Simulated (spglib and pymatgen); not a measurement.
Simulated powder pattern, Cu Kα, λ = 1.54184 Å (kinematic, ideal powder, no thermal factors, no anomalous dispersion; the 14 strongest lines at most, above 1 %, up to 2θ = 90°):

```json
[
 {"2θ (°)": "26.66", "I/Imax (%)": "12"},
 {"2θ (°)": "27.53", "I/Imax (%)": "11"},
 {"2θ (°)": "31.10", "I/Imax (%)": "30"},
 {"2θ (°)": "34.14", "I/Imax (%)": "60"},
 {"2θ (°)": "34.84", "I/Imax (%)": "100"},
 {"2θ (°)": "42.60", "I/Imax (%)": "73"},
 {"2θ (°)": "47.23", "I/Imax (%)": "35"},
 {"2θ (°)": "50.30", "I/Imax (%)": "25"},
 {"2θ (°)": "55.68", "I/Imax (%)": "30"},
 {"2θ (°)": "61.83", "I/Imax (%)": "25"},
 {"2θ (°)": "63.72", "I/Imax (%)": "14"},
 {"2θ (°)": "67.99", "I/Imax (%)": "20"},
 {"2θ (°)": "72.97", "I/Imax (%)": "24"},
 {"2θ (°)": "81.30", "I/Imax (%)": "15"}
]
```

**Question.** Which structure gives this pattern?
(A) SmGe2Ir, Immm (No. 71), a = 4.3288 Å, b = 8.9071 Å, c = 16.1544 Å, α = β = γ = 90.00°
(B) Sm(GeRu)2, I4/mmm (No. 139), a = b = 4.2576 Å, c = 9.9445 Å, α = β = γ = 90.00°
(C) Sm(FeGe)2, I4/mmm (No. 139), a = b = 3.9692 Å, c = 10.9044 Å, α = β = γ = 90.00°
(D) Sm(GeIr)2, P4/nmm, origin choice 1 (No. 129), a = b = 4.2444 Å, c = 10.0316 Å, α = β = γ = 90.00°

**Answer.** D, Sm(GeIr)2, P4/nmm, origin choice 1 (No. 129), a = b = 4.2444 Å, c = 10.0316 Å, α = β = γ = 90.00°

Other candidates: Sm(FeGe)2, DFT-relaxed, Materials Project mp-22349; Sm(GeRu)2, DFT-relaxed, Materials Project mp-21224; SmGe2Ir, DFT-relaxed, Materials Project mp-1105662.

Structure: Materials Project mp-1079613, relaxed with DFT. Analysis: spglib and pymatgen, 0.01 Å.
